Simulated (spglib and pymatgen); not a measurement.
# Y2(Al3Co)3 in Cmcm

Space group Cmcm (No. 63); a = 12.7372 Å, b = 7.4613 Å, c = 9.3327 Å, α = β = γ = 90.00°

```tsv
atom	site	symmetry	x	y	z
Y	8g	..m	0.3393	0.3326	0.2500
Al	4c	m2m	0.0000	0.1250	0.2500
Al	8f	m..	0.0000	0.6678	0.0420
Al	8g	..m	0.1073	0.4460	0.2500
Al	16h	1	0.1684	0.1667	0.0708
Co	4a	2/m..	0.0000	0.0000	0.0000
Co	8e	2..	0.3292	0.0000	0.0000
```

Q: Decompose the zone-centre vibrations into irreducible representations and say which are IR or Raman active.

A: Point group mmm, 28 atoms in the primitive cell, 84 modes. Γ = 11Ag + 11B1g + 8B2g + 9B3g + 8Au + 12B1u + 14B2u + 11B3u. Acoustic: B1u + B2u + B3u. IR active: 11B1u + 13B2u + 10B3u. Raman active: 11Ag + 11B1g + 8B2g + 9B3g. Silent: 8Au. (Labels as in phonopy's character tables, standard setting.)

Q: Which tensor components does the point group allow?

A: 
| Item | Value |
|---|---|
| Point group | mmm |
| Centre of inversion | yes |
| Chiral (Sohncke) group | no |
| Spontaneous polarisation | forbidden |
| Dielectric tensor | 3 independent; non-zero ε11, ε22, ε33 |
| Piezoelectric tensor | all zero |
| Elastic tensor | 9 independent; non-zero C11, C12, C13, C22, C23, C33, C44, C55, C66 |

(Cartesian frame: a along x, b in the xy plane; Voigt indices.)

The structure is the DFT-relaxed one (GGA, GGA+U or r2SCAN) of Materials Project entry mp-11486. By spglib and pymatgen, symprec 0.01 Å.
